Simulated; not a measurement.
**What Ba2Ge (model cell, started as cuprite) distorts into**

Aim: this structure of Ba2Ge (model cell, started as cuprite) is to be tested for unstable modes, and one is followed downhill.

Program: an electronic-structure code. Level of theory: DFT PBEsol, scalar-relativistic, plane waves, PAW. Results are calculated unless marked as measured.

The structure was built from a prototype and need not be the compound's stable phase.

## (1) The structure

Symmetry: Pn-3m, No. 224, cubic system. The conventional cell has a = 7.104 Å, b = 7.104 Å, c = 7.104 Å, α = 90.00°, β = 90.00°, γ = 90.00°. Ge has 4 Ba at 3.08 Å nearest. Nearest to Ba lie 2 Ge at 3.08 Å. Farther neighbours are not listed.

## (2) The dispersion

The cell comes from relaxations at this level that are not shown. Stability and thermal properties need the whole zone. Linear response on a 2×2×2 q mesh gives force constants as far as a supercell of that size would.

input.yaml reads:

```yaml
crystal:
  lattice:
    - [7.1039125546, 0.0, 0.0]
    - [0.0, 7.1039125546, 0.0]
    - [0.0, 0.0, 7.1039125546]
  atoms:
    - { symbol: Ge, position: [0.0, 0.0, 0.0] }
    - { symbol: Ge, position: [0.5, 0.5, 0.5] }
    - { symbol: Ba, position: [0.25, 0.25, 0.25] }
    - { symbol: Ba, position: [0.75, 0.75, 0.25] }
    - { symbol: Ba, position: [0.75, 0.25, 0.75] }
    - { symbol: Ba, position: [0.25, 0.75, 0.75] }
kpoints:
  mp_grid: { grid: [6, 6, 6] }
hamiltonian:
  xc: pbesol
scf:
  occupations: { method: methfessel_paxton, width: 0.2 }
output:
  eigenvalues: true
phonons:
  method: dfpt
  qmesh: [2, 2, 2]
  temperatures: { t_max: 1000, t_step: 50 }
  qpath:
    path:
      - [[0.0, 0.0, 0.0], [0.0, 0.5, 0.0], [0.5, 0.5, 0.0], [0.0, 0.0, 0.0], [0.5, 0.5, 0.5], [0.0, 0.5, 0.0]]
      - [[0.5, 0.5, 0.5], [0.5, 0.5, 0.0]]
    npoints: 10
```

Launch:

```bash
$ dft run input.yaml --threads 8 --pin off --max-ram 14336MiB --backend cpu --events-out ev --progress --plain --runs-dir out
```

Numbers of over 12 decimals in the logs are rounded to 6 here.

The program printed:

```text
Warning: phonons: the dynamical matrix that this run interpolates holds no multipole term above the dipole-dipole one, and a site of this crystal is no centre of inversion, so its interpolated transverse optical and acoustic branches and sound speeds can stay off near Gamma, and the density of states and the thermodynamics with them. What a run solves at a wave vector of phonons.qpoints, Gamma apart, where the deck admits one, is free of this, and under fd what a larger phonons.supercell samples
Engine: dft, aarch64-unknown-linux-gnu
Pseudopotentials: kind: paw
Pseudopotential: Ge, paw, valence charge 14, recommended cutoff 420 eV (normal), Ge.paw
Pseudopotential: Ba, paw, valence charge 10, recommended cutoff 420 eV (normal), Ba.paw
Functional definition: PBEsol
  exchange = pbesol_x
  correlation = pbesol_c
Crystal: 6 atoms, lattice volume = 358.503 Å³
Basis set: ecut = 420 eV, 6979 PW (Γ), exchange–correlation on 96×96×96 points (8 copies of the dense FFT grid, shifted against one another)
Bands: 41, of which v1, the nominal top of the filled ones, is band 34 counted from 1 (33 counted from 0)
Symmetry: 48 space group operations
k-points: 20 of 216
Non-local potential: Ge, projectors of the file, l = 0: 2, l = 1: 2, l = 2: 3, l = 3: 1
Non-local potential: Ba, projectors of the file, l = 0: 3, l = 1: 2, l = 2: 2, l = 3: 2
PAW form: soft (Blöchl's): semilocal exchange-correlation on the pseudo side does not see the compensation charge
PAW frozen core: Ge, regenerated for the run's functional, and the local potential with it (the file was generated under x = pbe(κ = 0.804, μ = 0.219515), c = pbe(β = 0.066725))
PAW frozen core: Ba, regenerated for the run's functional, and the local potential with it (the file was generated under x = pbe(κ = 0.804, μ = 0.219515), c = pbe(β = 0.066725))
PAW one-centre angular grid: Ge, 590 points (default); XC on 64 Gauss nodes
PAW one-centre angular grid: Ba, 194 points (default); XC on 64 Gauss nodes
Initial density: superposition of atomic densities (neutral atoms: chi_scale 0, normalization atom), corrected by the library's trained network
Initial wavefunctions: pseudopotential atomic-orbital guess
Functional: x = pbesol(κ = 0.804, μ = 0.123457), c = pbesol(β = 0.046)
SCF iter   1: F=—  HF=-31956.668657 eV  |F-HF|=—  |Δ(HF+E_count)|=         —  Δρ=1.82e-3  dr2=1.70e-2  ethr=1.77e-3  ⟨swp⟩=9.5  Hψ=3850  notcnv=0
preconditioner: auto → Kerker (q_TF=auto, 2.068 Å⁻¹)  [metal: Δε(μ)=0.052 eV  Ē_g=3.276 eV  σ=0.200 eV  W_gap=0.21  n_scr=56 (ndim 8)  ℏωp=7.8 eV  f_vac=0.000  D(μ)=8.63/eV (n_scr^D=56)]
SCF iter   2: F=—  HF=-31956.665507 eV  |F-HF|=—  |Δ(HF+E_count)|=   3.15e-3  S|Δr|=    0.00e0  Δρ=1.15e-3  dr2=8.62e-3  ethr=2.49e-5  ⟨swp⟩=2.2  Hψ=1634  notcnv=0
SCF iter   3: F=—  HF=-31956.666006 eV  |F-HF|=—  |Δ(HF+E_count)|=   4.98e-4  S|Δr|=    0.00e0  Δρ=4.36e-4  dr2=1.59e-3  ethr=1.27e-5  ⟨swp⟩=2.3  Hψ=1512  notcnv=0
SCF iter   4: F=—  HF=-31956.666037 eV  |F-HF|=—  |Δ(HF+E_count)|=   3.14e-5  S|Δr|=    0.00e0  Δρ=2.50e-4  dr2=4.58e-4  ethr=2.34e-6  ⟨swp⟩=2.0  Hψ=1300  notcnv=0
SCF iter   5: F=—  HF=-31956.666049 eV  |F-HF|=—  |Δ(HF+E_count)|=   1.25e-5  S|Δr|=    0.00e0  Δρ=8.60e-5  dr2=3.85e-5  ethr=6.73e-7  ⟨swp⟩=2.0  Hψ=1419  notcnv=0
SCF iter   6: F=—  HF=-31956.666051 eV  |F-HF|=—  |Δ(HF+E_count)|=   1.38e-6  S|Δr|=    0.00e0  Δρ=2.81e-5  dr2=7.00e-6  ethr=5.66e-8  ⟨swp⟩=2.0  Hψ=1429  notcnv=0
SCF iter   7: F=—  HF=-31956.666047 eV  |F-HF|=—  |Δ(HF+E_count)|=   3.79e-6  S|Δr|=    0.00e0  Δρ=8.36e-6  dr2=6.26e-7  ethr=1.03e-8  ⟨swp⟩=2.0  Hψ=948  notcnv=0
SCF iter   8: F=—  HF=-31956.666188 eV  |F-HF|=—  |Δ(HF+E_count)|=   1.41e-4  S|Δr|=    0.00e0  Δρ=2.75e-6  dr2=5.95e-8  ethr=9.20e-10  ⟨swp⟩=2.0  Hψ=954  notcnv=0
SCF iter   9: F=—  HF=-31956.666188 eV  |F-HF|=—  |Δ(HF+E_count)|=   1.18e-9  S|Δr|=    0.00e0  Δρ=5.61e-7  dr2=2.30e-9  ethr=8.74e-11  ⟨swp⟩=2.9  Hψ=1498  notcnv=0
SCF iter  10: F=—  HF=-31956.666188 eV  |F-HF|=—  |Δ(HF+E_count)|=  1.60e-10  S|Δr|=    0.00e0  Δρ=1.24e-7  dr2=9.72e-11  ethr=3.39e-12  ⟨swp⟩=3.0  Hψ=1596  notcnv=0
SCF iter  11: F=-31956.666188 eV  HF=-31956.666188 eV  |F-HF|=3.64e-12  |Δ(HF+E_count)|=  3.64e-11  S|Δr|=    0.00e0  Δρ=3.30e-8  dr2=4.77e-12  ethr=1.00e-12  ⟨swp⟩=7.1  Hψ=4810  notcnv=0
SCF 1 converged in 11 iterations: F = -31956.666188 eV  dr2 = 4.77e-12
  greatest PAW one-centre occupation: 0.998 electrons in one spin orbital (limit 2), on the Ge atom at site 1 (counted from 0), in its partial waves of l = 2
Initial density: read from a saved state, or passed on in memory by an earlier SCF of this step, an earlier step, the calling program or the single point that the run made first
iter 1 solved again at ethr=2.55e-7 eV; its pass at ethr=3.10e-3 eV (dr2=1.73e-4 eV) is discarded
SCF iter   1: F=—  HF=-31956.666055 eV  |F-HF|=—  |Δ(HF+E_count)|=         —  Δρ=4.55e-7  dr2=1.80e-9  ethr=2.55e-7  ⟨swp⟩=5.2  Hψ=6610  notcnv=0
eigensolver tolerance schedule: the retry pair's looser diagonalisation over-reported the residual by 96376.30 of it (diagonalisation noise at an unbounded share of the residual, at the tolerance the schedule requests for it); recorded, not acted on — ethr = c·dr2/N_el stays at c = 1.0e-1
preconditioner: auto → Kerker (q_TF=auto, 2.068 Å⁻¹)  [metal: Δε(μ)=0.054 eV  Ē_g=3.281 eV  σ=0.200 eV  W_gap=0.22  n_scr=56 (ndim 8)  ℏωp=7.8 eV  f_vac=0.000  D(μ)=8.57/eV (n_scr^D=56)]
SCF iter   2: F=—  HF=-31956.666188 eV  |F-HF|=—  |Δ(HF+E_count)|=   1.33e-4  S|Δr|=    0.00e0  Δρ=2.25e-7  dr2=6.02e-10  ethr=2.64e-12  ⟨swp⟩=4.8  Hψ=2470  notcnv=0
SCF iter   3: F=—  HF=-31956.666188 eV  |F-HF|=—  |Δ(HF+E_count)|=  8.00e-11  S|Δr|=    0.00e0  Δρ=1.38e-7  dr2=1.95e-10  ethr=1.00e-12  ⟨swp⟩=1.6  Hψ=838  notcnv=0
SCF iter   4: F=—  HF=-31956.666188 eV  |F-HF|=—  |Δ(HF+E_count)|=  4.37e-11  S|Δr|=    0.00e0  Δρ=1.16e-7  dr2=1.16e-10  ethr=1.00e-12  ⟨swp⟩=1.0  Hψ=820  notcnv=0
SCF iter   5: F=—  HF=-31956.666188 eV  |F-HF|=—  |Δ(HF+E_count)|=  3.64e-12  S|Δr|=    0.00e0  Δρ=8.35e-8  dr2=6.14e-11  ethr=1.00e-12  ⟨swp⟩=1.0  Hψ=820  notcnv=0
SCF iter   6: F=—  HF=-31956.666188 eV  |F-HF|=—  |Δ(HF+E_count)|=  3.64e-12  S|Δr|=    0.00e0  Δρ=5.26e-8  dr2=1.09e-11  ethr=1.00e-12  ⟨swp⟩=1.6  Hψ=836  notcnv=0
SCF iter   7: F=-31956.666188 eV  HF=-31956.666188 eV  |F-HF|=2.55e-11  |Δ(HF+E_count)|=  3.64e-12  S|Δr|=    0.00e0  Δρ=3.76e-8  dr2=7.73e-12  ethr=1.00e-12  ⟨swp⟩=2.5  Hψ=1561  notcnv=0
SCF 2 converged in 7 iterations: F = -31956.666188 eV  dr2 = 7.73e-12
phonons: the bands overlap, so this run is a metal and interpolates without the dipole-dipole term. If the crystal is really an insulator or semiconductor, its LO-TO splitting is missing
NSCF: frozen V_eff on 20 k-points
NSCF: frozen V_eff on 68 k-points
DFPT response loops at q = (0, 0, 0) (fractional): preconditioner auto → Kerker (q_TF=auto, 2.068 Å⁻¹) (partly filled bands, converged f_vac=0.000); β = 1.00, the filter's whole step (`scf.mixing.beta` (0.50) is not read by the response loops under this deck's `scf.mixing.preconditioner`; to damp them name `kerker` or `kerker_dos`, under which they read `scf.mixing.beta`, and type it under 1.00, their step now; both keys bind the ground state too); Broyden in place of MSR1
NSCF: frozen V_eff on 224 k-points
DFPT response loops at q = (0, 0, -0.5) (fractional): mixed as the last ones told, above
NSCF: frozen V_eff on 224 k-points
DFPT response loops at q = (0, -0.5, -0.5) (fractional): mixed as the last ones told, above
NSCF: frozen V_eff on 136 k-points
DFPT response loops at q = (-0.5, -0.5, -0.5) (fractional): mixed as the last ones told, above
SCF converged after 11 iterations
Stability not checked: this state was not tested for a lower state beside it, because cold or Methfessel-Paxton smearing, or corrected tetrahedra, fill the levels in a way that the test cannot read (fill_not_monotonic; see scf.lower_state_search)
Free energy (F): -31956.666188 eV
Harris-Foulkes:  -31956.666188 eV  (|F-HF|=3.64e-12)
Internal energy: -31956.674132 eV  (E = F + TS)
E sigma→0 (E₀):  -31956.668174 eV
Entropy (-TS):   0.007944 eV (1.324 meV/atom)
Fermi energy:    4.377378 eV
--- Per-component energies (eV) ---
  E_band       = -770.153200
  E_kinetic    = 891.179041
  E_local      = -8364.970414  (includes V_loc(G=0)·N_el)
  E_nonlocal   = 1068.770553
  E_hartree    = 3531.905166
  E_xc         = -811.252571
  E_vxc        = -663.445825  (∫ρ·V_xc dr)
  E_paw        = -24515.056071  (= ΣΔE_a)
  E_vpaw       = -765.497410  (= ΣTr[D̂ρ^β])
  E_aug_tail   = 0.000605  (compensation charges beyond the density's cutoff)
  E_ewald      = -3759.692046
  E_core_change = 2.441605  (= ΣΔE_core)
  E_smearing   = 0.007944  (= −TS)
  E_closure    = 0.000000  (closes the sum)
  Σ components = -31956.666188   (vs F -31956.666188, Δ=0.00e0)
--- Band table (eV; the first three rows and the last of 20) ---
  k-point 0: bands = [... 30 lower, 2.8569, 3.0863, 4.8313, 4.8313, 5.0596, 5.0596, 5.0596, 5.3003, ... 3 higher]
  k-point 1: bands = [... 30 lower, 2.9501, 3.1472, 4.6410, 4.6946, 4.6946, 4.8800, 5.1964, 5.3018, ... 3 higher]
  k-point 2: bands = [... 30 lower, 3.2148, 3.2804, 4.1833, 4.1833, 4.4662, 4.8480, 5.0218, 5.5062, ... 3 higher]
  k-point 19: bands = [... 30 lower, 2.9650, 4.1974, 4.1974, 4.1974, 4.6166, 4.6166, 4.6166, 5.9874, ... 3 higher]
--- Phonons (Γ-DFPT): 2 representative perturbations + reference (Σ response iterations 6) ---
  ASR residual: 6.891e-5 → 0.000e0 eV/Å²; symmetrization residual: 6.486e-6 eV/Å²
  ASR residual per site (eV/Å²): 6.89e-5 6.89e-5 5.37e-5 5.37e-5 5.37e-5 5.37e-5
  Γ frequencies (cm⁻¹): -62.05 -62.05 -62.05 0.00 0.00 0.00 26.21 26.21 26.21 41.55 41.55 107.62 111.33 111.33 111.33 153.32 153.32 153.32
--- Phonons (arbitrary-q DFPT): 4 irreducible q on the 2×2×2 mesh ---
  q = [0.0000, 0.0000, 0.0000] (star 1, of the zone-centre solve; hermiticity 4.35e-6, symmetrization 2.36e-12): -62.05 -62.05 -62.05 -0.00 0.00 0.00 26.21 26.21 26.21 41.55 41.55 107.62 111.33 111.33 111.33 153.32 153.32 153.32
  q = [0.0000, 0.0000, -0.5000] (star 3, 4 solved perturbations in 284 linear systems a pass and spin channel, the states on 112 of 216 k-point pairs; hermiticity 3.76e-6, symmetrization 1.36e-8): -40.55 -40.55 -24.19 -24.19 -22.99 -22.99 15.66 15.66 32.66 32.66 53.80 53.80 105.03 105.03 133.13 133.13 155.18 155.18
  q = [0.0000, -0.5000, -0.5000] (star 3, 4 solved perturbations in 284 linear systems a pass and spin channel, the states on 112 of 216 k-point pairs; hermiticity 2.53e-6, symmetrization 2.93e-9): -35.40 -35.40 -34.86 -34.86 -23.32 -23.32 -7.12 -7.12 30.79 30.79 60.12 60.12 104.48 104.48 136.19 136.19 153.65 153.65
  q = [-0.5000, -0.5000, -0.5000] (star 1, 2 solved perturbations in 108 linear systems a pass and spin channel, the states on 68 of 216 k-point pairs; hermiticity 1.00e-6, symmetrization 1.76e-9): -40.81 -40.81 -30.92 -30.92 -30.92 -28.09 -28.09 -28.09 39.35 39.35 39.35 103.82 103.82 103.82 108.50 154.94 154.94 154.94
  sum rule: each row above includes the acoustic sum rule's correction from the zone centre's row sums; it moved no ω² by more than (0.51 cm⁻¹)²
  mesh force constants: q→R imaginary residual 2.47e-17; ASR residual 6.891e-5 → 0.000e0 eV/Å²; symmetrization residual 3.109e-15 eV/Å²
  interpolated dispersion: 62 rows × 18 modes
  density of states and harmonic sums: on the 10×10×10 q-mesh, interpolated from the force constants of a 2×2×2 supercell (no non-analytic term)
  largest difference from the sums on the solved wave vectors: F 3.07e-1 eV, S 3.77e-4 and C_V 7.04e-5 eV/K
  zero-point energy: 0.062022 eV/cell   skipped modes (ω ≤ 0): 347, of them read as no rigid motion or as one in doubt: 344 (6.181e0 modes/cell left out, lowest -62.05 cm⁻¹)   left out of the sums: 3.44e-1 of the cell's modes: C_V's classical limit lies that fraction below 3 k_B per atom; for a crystal, a wire or a layer, F and S can be off by more, and a phonons.interpolated_qmesh denser along its periods is the remedy for the sampling
```

Elapsed: 3.3 min, on 8 threads of Arm Neoverse V2, shared host; peak memory 4.8 GiB; 26 min of CPU time.

Numbers from this step:

| Quantity | Value |
| --- | --- |
| volume per atom | 59.75 Å³ |
| gap on the k-mesh | 0 eV |
| sum-rule residual before enforcement | 6.89e-5 eV/Å² |
| lowest frequency on the path | -62.05 cm⁻¹ |
| point group | m-3m |
| highest frequency on the path or at a solved wavevector | 155.2 cm⁻¹ |
| highest optical mode at the zone centre (no LO-TO term) | 153.3 cm⁻¹ |
| lowest optical zone-centre mode | -62.05 cm⁻¹ |
| lowest mode on the q mesh (acoustic modes at Γ apart) | -62.05 cm⁻¹ |

Frequencies (cm⁻¹) solved at each irreducible wavevector; negative means imaginary. Frequencies by wavevector, by row:

```csv
q in reciprocal lattice units,star,mode 1,mode 2,mode 3,mode 4,mode 16,mode 17,mode 18
0 0 0,1,-62,-62,-62,0,153.3,153.3,153.3
0 0 -0.5,3,-40.5,-40.5,-24.2,-24.2,133.1,155.2,155.2
0 -0.5 -0.5,3,-35.4,-35.4,-34.9,-34.9,136.2,153.7,153.7
-0.5 -0.5 -0.5,1,-40.8,-40.8,-30.9,-30.9,154.9,154.9,154.9
```

Interpolated from a 2×2×2 q mesh. Phonon branches along the path, in cm⁻¹:

```csv
point,branch 1,branch 2,branch 3,branch 4,branch 15,branch 16,branch 17,branch 18
Γ,-62,-62,-62,0,111,153,153,153
halfway,-54,-54,-52,-5,121,147,154,154
X,-41,-41,-24,-24,133,133,155,155
halfway,-39,-39,-34,-34,135,135,154,154
M,-35,-35,-35,-35,136,136,154,154
halfway,-55,-48,-38,-21,126,145,153,154
Γ,-62,-62,-62,0,111,153,153,153
halfway,-49,-49,-22,-22,125,146,154,154
R,-41,-41,-31,-31,108,155,155,155
halfway,-42,-40,-31,-29,126,145,154,155
X,-41,-41,-24,-24,133,133,155,155
jump to R,-41,-41,-31,-31,108,155,155,155
halfway,-39,-38,-33,-33,121,149,154,154
M,-35,-35,-35,-35,136,136,154,154
```

Symmetry leaves 4 wavevectors to solve. The lowest mode among them, the acoustic zeros apart, lies at Γ and is imaginary, 62.0i cm⁻¹, so the energy falls along it.

## (3) The mode frozen in, largest atomic shift 0 Å

The mode followed lies at q = (-0.5, -0.5, -0.5) with frequency 40.8i cm⁻¹ and is 2-fold degenerate, one of the unstable modes though not the softest. At small amplitude the distorted cell has space group no. 70 by a symmetry search on the positions. The undistorted cell that holds it gives the zero of energy on the same k mesh.

System of this step: Ba2Ge (model cell, started as cuprite). It takes space group Pn-3m (No. 224, cubic). Conventional cell: a = 7.104 Å, b = 7.104 Å, c = 7.104 Å, α = 90.00°, β = 90.00°, γ = 90.00°. Nearest to Ge lie 4 Ba at 3.08 Å. Ba has 2 Ge at 3.08 Å nearest. Farther neighbours are not listed.

input.yaml reads:

```yaml
crystal:
  lattice:
    - [7.1039125546, 7.1039125546, 0.0]
    - [7.1039125546, 0.0, 7.1039125546]
    - [7.1039125546, 0.0, -7.1039125546]
  atoms:
    - { symbol: Ge, position: [0.0, 0.0, 0.0] }
    - { symbol: Ge, position: [0.0, 0.5, 0.5] }
    - { symbol: Ge, position: [0.5, 0.25, 0.75] }
    - { symbol: Ge, position: [0.5, 0.75, 0.25] }
    - { symbol: Ba, position: [0.25, 0.125, 0.875] }
    - { symbol: Ba, position: [0.25, 0.625, 0.375] }
    - { symbol: Ba, position: [0.75, 0.125, 0.875] }
    - { symbol: Ba, position: [0.75, 0.625, 0.375] }
    - { symbol: Ba, position: [0.25, 0.625, 0.875] }
    - { symbol: Ba, position: [0.25, 0.125, 0.375] }
    - { symbol: Ba, position: [0.75, 0.125, 0.375] }
    - { symbol: Ba, position: [0.75, 0.625, 0.875] }
kpoints:
  mp_grid: { grid: [6, 6, 6] }
hamiltonian:
  xc: pbesol
scf:
  occupations: { method: methfessel_paxton, width: 0.2 }
output:
  forces: true
  stress: true
  eigenvalues: true
```

The program printed:

```text
[...]
Crystal: 12 atoms, lattice volume = 717.006 Å³
Basis set: ecut = 420 eV, 14067 PW (Γ), exchange–correlation on 144×144×144 points (8 copies of the dense FFT grid, shifted against one another)
Bands: 82, of which v1, the nominal top of the filled ones, is band 68 counted from 1 (67 counted from 0)
Symmetry: 96 space group operations
[...]
k-points: 16 of 216
[...]
k-point 0: bands = [... 64 lower, 4.1967, 4.1967, 4.6164, 4.6164, 4.6164, 4.8313, 4.8313, 5.0585, ... 10 higher]
  k-point 1: bands = [... 64 lower, 4.1688, 4.2053, 4.5599, 4.6702, 4.6702, 4.7045, 4.7045, 4.7243, ... 10 higher]
  k-point 2: bands = [... 64 lower, 4.1410, 4.1410, 4.3915, 4.4473, 4.4473, 4.4707, 4.8162, 4.8162, ... 10 higher]
  k-point 15: bands = [... 64 lower, 3.8797, 3.8797, 4.1182, 4.1182, 4.5219, 4.5219, 4.5693, 4.5693, ... 10 higher]
[key lines of the parts left out:]
SCF converged after 9 iterations
Free energy (F): -63913.326566 eV
Fermi energy:    4.376113 eV
P = ⅓ Tr σ = 0.0076 GPa (0.076 kbar)
```

Wall time 7.2 s (8 threads); peak memory 3.1 GiB; 54 s of CPU time.

Numbers from this step:

* pressure: 0.007649 GPa
* energy from the undistorted cell: 0 meV/atom

The run ends at a pressure of 0.01 GPa.

## (4) The mode frozen in, largest atomic shift 0.6 Å

The atoms are moved along the unstable eigenvector, the largest shift by 0.6 Å, with the cell fixed.

input.yaml reads:

```yaml
crystal:
  lattice:
    - [7.1039125546, 7.1039125546, 0.0]
    - [7.1039125546, 0.0, 7.1039125546]
    - [7.1039125546, 0.0, -7.1039125546]
  atoms:
    - { symbol: Ge, position: [0.0, 0.0, 0.0] }
    - { symbol: Ge, position: [0.0, 0.5, 0.5] }
    - { symbol: Ge, position: [0.5, 0.25, 0.75] }
    - { symbol: Ge, position: [0.5, 0.75, 0.25] }
    - { symbol: Ba, position: [0.1978513121, 0.1771486879, 0.940153414] }
    - { symbol: Ba, position: [0.3021486879, 0.5728513121, 0.309846586] }
    - { symbol: Ba, position: [0.8021486879, 0.059846586, 0.8228513121] }
    - { symbol: Ba, position: [0.6978513121, 0.690153414, 0.4271486879] }
    - { symbol: Ba, position: [0.1978513121, 0.625, 0.8619952739] }
    - { symbol: Ba, position: [0.3021486879, 0.125, 0.3880047261] }
    - { symbol: Ba, position: [0.8021486879, 0.1380047261, 0.375] }
    - { symbol: Ba, position: [0.6978513121, 0.6119952739, 0.875] }
kpoints:
  mp_grid: { grid: [6, 6, 6] }
hamiltonian:
  xc: pbesol
scf:
  occupations: { method: methfessel_paxton, width: 0.2 }
output:
  forces: true
  stress: true
  eigenvalues: true
```

The program printed:

```text
[...]
Crystal: 12 atoms, lattice volume = 717.006 Å³
Basis set: ecut = 420 eV, 14067 PW (Γ), exchange–correlation on 144×144×144 points (8 copies of the dense FFT grid, shifted against one another)
Bands: 82, of which v1, the nominal top of the filled ones, is band 68 counted from 1 (67 counted from 0)
Symmetry: 8 space group operations
[...]
k-points: 46 of 216
[...]
k-point 0: bands = [... 64 lower, 3.9607, 4.0831, 4.0899, 4.2308, 4.5654, 4.8295, 4.9866, 5.1438, ... 10 higher]
  k-point 1: bands = [... 64 lower, 3.9090, 4.0474, 4.1630, 4.2560, 4.5213, 4.7910, 4.9544, 5.1197, ... 10 higher]
  k-point 2: bands = [... 64 lower, 4.0204, 4.0326, 4.1445, 4.2964, 4.3897, 4.7113, 4.9031, 5.1122, ... 10 higher]
  k-point 45: bands = [... 64 lower, 3.7778, 3.7778, 4.1624, 4.1624, 4.5499, 4.5499, 4.7463, 4.7463, ... 10 higher]
[key lines of the parts left out:]
SCF converged after 10 iterations
Free energy (F): -63914.169429 eV
Fermi energy:    4.385934 eV
P = ⅓ Tr σ = -0.8826 GPa (-8.826 kbar)
```

Elapsed: 23 s, on 8 threads; peak memory 4 GiB.

This step gave:

```yaml
pressure: -0.8826 GPa
energy_from_the_undistorted_cell: -69.91 meV/atom
```

The energy, extrapolated to zero smearing, is -69.91 meV/atom against the undistorted cell.

The run ends at a pressure of -0.88 GPa, with forces up to 0.21 eV/Å.

(Part 1 of 3 ends here.)

[Logs are printed without paths, hosts, clocks, repeated set-up lines and the standing remarks that a program may print on its own settings, such as how far it seeks lower states.]

[Hosts, paths, dates, database ids (printed as entryN), source tags and the programs' standing remarks are cut or masked in the printed files.]
